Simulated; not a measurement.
CH4Ge, SMILES `[CH3][GeH]` (excited triplet) (charge 0, multiplicity 3). This triplet is an excited state, 1.12 eV above the relaxed singlet at the level composite: frozen-core CCSD(T) with HF/cc-pVQZ and the correlation energy extrapolated as X^-3 from cc-pVTZ and cc-pVQZ, plus CCSDT(Q) minus CCSD(T) in cc-pVDZ // PBE0-D3(BJ)/def2-TZVP.

Z-matrix (Å, degrees):
```
C
H 1 1.0891
H 1 1.0907 2 109.26
H 1 1.0908 2 109.25 3 -120.63
Ge 1 1.9725 2 109.20 4 -119.65
H 5 1.5480 1 119.68 2 179.55
```
Charge 0, spin multiplicity 3.

Q: Give the natural occupations of the active orbitals, the CASSCF energy and the corrected energy for frozen-core fic-MRCISD+Q@CASSCF(12e,12o)/cc-pVTZ // PBE0-D3(BJ)/def2-TZVP run with an electronic-structure code.

A: 
```
Property                                                                                  Value
-----------------------  ----------------------------------------------------------------------
natural occupations      1.98, 1.98, 1.98, 1.98, 1.97, 1.00, 1.00, 0.03, 0.02, 0.02, 0.02, 0.02
CASSCF energy                                                                     -2115.6571 Ha
corrected energy                                                                  -2115.9308 Ha
weight of the reference                                                                   0.924
```
